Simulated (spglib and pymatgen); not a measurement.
An unreduced description of a crystal follows.

```cif
data_Ba2Cu2Gd2Se6
_chemical_formula_sum 'Ba2 Cu2 Gd2 Se6'
_space_group_name_H-M_alt 'P 1'
_space_group_IT_number 1
_cell_length_a 13.05335
_cell_length_b 11.56800
_cell_length_c 14.12789
_cell_angle_alpha 90.000
_cell_angle_beta 122.763
_cell_angle_gamma 34.171
loop_
_space_group_symop_operation_xyz
  'x, y, z'
loop_
_atom_site_label
_atom_site_type_symbol
_atom_site_fract_x
_atom_site_fract_y
_atom_site_fract_z
_atom_site_occupancy
Ba1 Ba 0.28100 0.50722 0.54156 1
Ba2 Ba 0.28100 0.00722 0.53918 1
Cu1 Cu 0.28100 0.00722 0.26291 1
Cu2 Cu 0.28100 0.50722 0.81783 1
Gd1 Gd 0.78100 0.25722 0.54037 1
Gd2 Gd 0.78100 0.75722 0.04037 1
Se1 Se 0.64918 0.82313 0.34149 1
Se2 Se 0.64918 0.32313 0.10743 1
Se3 Se 0.91282 0.69131 0.73925 1
Se4 Se 0.28100 0.00722 0.86194 1
Se5 Se 0.91282 0.19131 0.97331 1
Se6 Se 0.28100 0.50722 0.21880 1
```

Problem. What is the symmetry of this crystal? Give space group, standard cell and sites.

Solution. Orthorhombic, point group mmm, Pearson symbol oS24; the primitive cell holds 12 atoms. Sites, in one of the equivalent choices of origin:

Space group Cmcm (No. 63); a = 4.2156 Å, b = 14.1279 Å, c = 10.7726 Å, α = β = γ = 90.00°

| atom | site | symmetry | x | y | z |
|---|---|---|---|---|---|
| Ba | 4c | m2m | 0.0000 | 0.7488 | 0.2500 |
| Gd | 4a | 2/m.. | 0.0000 | 0.0000 | 0.0000 |
| Cu | 4c | m2m | 0.0000 | 0.4725 | 0.2500 |
| Se | 8f | m.. | 0.0000 | 0.3670 | 0.0659 |
| Se | 4c | m2m | 0.0000 | 0.0716 | 0.2500 |

Coordinates from mp-20157 of the Materials Project (computed, not measured). By spglib and pymatgen, symprec 0.01 Å.
